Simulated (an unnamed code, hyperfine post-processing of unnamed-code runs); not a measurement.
# Li2FePCO7: working out a paramagnetic 7Li shift

A spin-polarised calculation (DFT, PBEsol+U, plane-wave PAW, default files (PAW set soft_2), collinear spin, scalar-relativistic; the unnamed code) with all Fe moments parallel (S = 2.5 each) puts a spin density ρ↑ − ρ↓ of 0.004863 e/Å³, counted along the moments, at one Li nucleus (3 Fe through links of 102° (1) and 114 to 119° (2)). Take g = 2, spin-only moments and Θ = 0 K (a pure Curie law); γ/2π of 7Li is 16.5483 MHz/T.

**Task.** Find the contact field, the hyperfine constant and the contact shift at 330 K and 360 K, supposing that the crystal is a paramagnet with these local moments at both.

1. A spin density ρ_s carries a moment density μB ρ_s, and the contact field is B_c = (2μ₀/3) μB ρ_s. For 1 e/Å³ that is 7.769 T, so B_c = 0.03778 T.

2. With H = A S·I summed over the ions, A = γB_c/(2πS) = 16.5483 × 0.03778 / 2.5 = 0.250 MHz.

3. In a field B0 the paramagnet reaches only a fraction of saturation, M/M_sat = g μB (S + 1) B0 / [3 k_B (T − Θ)]. At 330 K this is 4.7495e-03 per tesla, or 4.46 % at 9.4 T.

4. The shift is that fraction of B_c over B0, so B0 drops out: δ = 0.03778 × 4.7495e-03 × 10⁶ = 179 ppm at 330 K.

5. At 360 K it scales by (330 − Θ)/(360 − Θ) = 0.917, to 164 ppm.

6. The sign says that the spin at the nucleus is parallel to the Fe moments, as where half-filled orbitals delocalise onto the site. Over this level and the 2 others of the session's ladder with the same moment and an open gap (any hybrids aside), the field runs from 0.0344 to 0.0378 T. Spin flips in this cell gave a rough Θ of -37 K, not relied on, which would scale the first shift by 0.90. Orbital and pseudocontact parts are not included.

Wall times in the study that this comes from, which may hold more runs than are used here (unnamed code, Li2FePCO7, 24 atoms, cutoff 420 eV), all on 4 threads of Arm Neoverse V2, shared host:

| run | level | k-mesh | runs | wall time |
| --- | --- | --- | --- | --- |
| relaxation of atoms and fields at the nuclei | PBEsol+U, spin-polarised | 4×4×3 | 1 | 2 min |
| SCF and fields at the nuclei | PBEsol+U, spin-polarised | 5×4×3 | 3 | 40 to 67 s each |
| SCF and fields at the nuclei | LDA+U, spin-polarised | 5×4×3 | 1 | 53 s |
| SCF and fields at the nuclei (altered settings) | PBEsol+U, spin-polarised | 5×4×3 | 1 | 56 s |

[Hosts, paths, dates, database ids (printed as entryN), source tags and the programs' standing remarks are cut or masked in the printed files.]
